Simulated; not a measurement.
**Converging the plane-wave cutoff: SrGaSnH (P3m1, 4 atoms in the cell)**

```
CELL_PARAMETERS angstrom
      4.47396     0.00000     0.00000
     -2.23698     3.87456     0.00000
      0.00000     0.00000     5.15002
ATOMIC_POSITIONS crystal
  Sr 0.00000 0.00000 0.00817
  Ga 0.66667 0.33333 0.60088
  Sn 0.33333 0.66667 0.45056
  H  0.66667 0.33333 0.93940
```

Level of theory: PBEsol, default PAW files made with PBE (plane waves).

Base settings: basis.ecutwfc = 30.9 Ry; kpoints.mp_grid.grid = 7 7 5; hamiltonian.xc = pbesol; hamiltonian.pseudopotentials = {kind: paw} (the program's default PAW files); scf.occupations.method = fermi_dirac; scf.occupations.width = 0.0015 Ry.

The second cell is the first with its lattice scaled by 0.98.

The mesh stays at the base's, so the ladder's end is converged at best in this setting alone.

The first pressure column holds the program's estimate of the finite-basis (Pulay) stress, which hides part of the cutoff error; the other is without it.

Only quantities that move along the ladder and can be compared are tabulated.

The count of work is k-points × plane waves × bands × iterations; it is no time. 

The starting cell comes from a database of computed structures (which also holds hypothetical and non-ambient phases and stackings), without a prior relaxation at this level. Its lattice was rescaled by up to half a per cent. One atom was moved a little off its site on purpose.

| basis.ecutwfc | free energy less the last step's (meV/atom) | energy of the compressed cell less the first (meV/atom) | pressure (GPa) | pressure without the Pulay estimate (GPa) | largest difference of a force vector from the last step's (eV/Å) | count of work / last |
|---|---|---|---|---|---|---|
| 10.7 Ry | 23193.12 | 55.85 | 0.45 | -555.64 | 0.827 | 0.063 |
| 12.5 Ry | 9989.72 | -82.02 | -4.68 | -284.30 | 0.243 | 0.077 |
| 14 Ry | 4849.75 | 5.65 | -0.14 | -160.40 | 0.181 | 0.094 |
| 15.4 Ry | 2423.85 | -16.36 | -1.19 | -93.42 | 0.224 | 0.086 |
| 16.9 Ry | 1093.68 | 0.40 | -2.23 | -50.28 | 0.216 | 0.11 |
| 18.4 Ry | 467.82 | -5.36 | -1.89 | -25.96 | 0.122 | 0.12 |
| 21.7 Ry | 57.87 | -3.38 | -1.76 | -5.87 | 0.019 | 0.16 |
| 24.6 Ry | 8.20 | -4.60 | -1.93 | -2.51 | 0.006 | 0.20 |
| 27.9 Ry | 2.06 | -4.88 | -1.95 | -2.02 | 0.002 | 0.23 |
| 30.9 Ry | 1.01 | -4.95 | -1.96 | -1.99 | 0.000 | 0.27 |
| 33.8 Ry | 0.47 | -4.96 | -1.96 | -1.98 | 0.000 | 0.30 |
| 37.1 Ry | 0.22 | -4.96 | -1.96 | -1.96 | 0.000 | 0.35 |
| 41.5 Ry | 0.13 | -4.96 | -1.96 | -1.96 | 0.000 | 0.41 |
| 46.3 Ry | 0.08 | -4.97 | -1.96 | -1.96 | 0.000 | 0.48 |
| 54 Ry | 0.03 | -4.97 | -1.96 | -1.96 | 0.000 | 0.62 |
| 61.7 Ry | 0.02 | -4.97 | -1.96 | -1.96 | 0.000 | 0.75 |
| 74.2 Ry | 0.00 | -4.97 | -1.96 | -1.96 | 0.000 | 1.0 |

Coarsest basis.ecutwfc that holds the pressure without the Pulay estimate within 0.5 GPa of the last step, with all finer ones: 27.9 Ry, at 0.23 of the last step's count of work; the step before is off by 0.55 GPa.

Coarsest basis.ecutwfc that holds the free energy within 5 meV/atom of the last step, with all finer ones: 27.9 Ry, at 0.23 of the last step's count of work; the step before is off by 8.2 meV/atom.

Coarsest basis.ecutwfc that holds the forces within 0.01 eV/Å of the last step, with all finer ones: 24.6 Ry, at 0.20 of the last step's count of work; the step before is off by 0.019 eV/Å.

The energy difference between the two cells stays within 1 meV/atom of the last step's from 24.6 Ry on, the total only from 33.8 Ry on: much of the error is common to both cells and cancels.

At the lowest cutoff the pressure without the Pulay estimate lies 554 GPa under the last step's, the usual sign of Pulay stress in an incomplete plane-wave basis.

Keys are those of the program.
